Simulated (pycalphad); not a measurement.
# Effect of Sn content in Al-Sn-Zn

Computed with pycalphad from the COST 507 light-alloy database (1999), at 1 atm. These are 1990s assessments: newer ones move some temperatures and phases. Phase fractions are per mole of atoms.

```csv
alloy,liquidus (K),first solid,solidus (K),phases at 480 K
Al-0.26Sn-0.79Zn (at.%),929,FCC_A1,497,"FCC_A1 1.00, BCT_A5 under 0.01"
Al-0.38Sn-0.79Zn (at.%),928,FCC_A1,497,"FCC_A1 1.00, BCT_A5 under 0.01"
Al-0.51Sn-0.79Zn (at.%),927,FCC_A1,497,"FCC_A1 0.99, BCT_A5 0.01"
Al-0.77Sn-0.79Zn (at.%),926,FCC_A1,497,"FCC_A1 0.99, BCT_A5 0.01"
Al-1.53Sn-0.79Zn (at.%),921,FCC_A1,497,"FCC_A1 0.98, BCT_A5 0.02"
Al-2.04Sn-0.79Zn (at.%),918,FCC_A1,497,"FCC_A1 0.98, BCT_A5 0.02"
```

FCC_A1 is fcc; BCT_A5 is bct (Sn).
